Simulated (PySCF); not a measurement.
Gas-phase reaction: 5 AlHCl2 + C3H4 (propyne) → 3 Al(CH3)Cl2 + 2 AlCl2

Method: PySCF energies plus ideal-gas RRHO corrections (1 bar). † marks an energy on the PBE0/def2-TZVP geometry and frequencies; other levels use their own. 6-31G* has spherical d functions here. Open shells (unrestricted): AlCl2 (multiplicity 2); the rest are closed-shell singlets. B3LYP is the form with VWN-RPA correlation. AlHCl2, Al(CH3)Cl2: computed as isolated molecules; such fragments, hydroxides, amides, oligomers or adducts are transient or little studied in the gas.

B3LYP/6-31G* gives ΔH°(298 K) = -146 kJ.

Problem. What do ωB97M-V/def2-TZVP†, HF/def2-TZVP†, LDA/def2-TZVP† give?

Solution. ωB97M-V/def2-TZVP†: -126 kJ; HF/def2-TZVP†: -138 kJ; LDA/def2-TZVP†: -198 kJ. For scale, ΔH°(298 K) is -146 kJ at this level, -126 kJ at ωB97M-V/def2-TZVP†, and runs from -198 to -96 kJ over the 19 levels computed († marks an energy on the PBE0/def2-TZVP geometry).
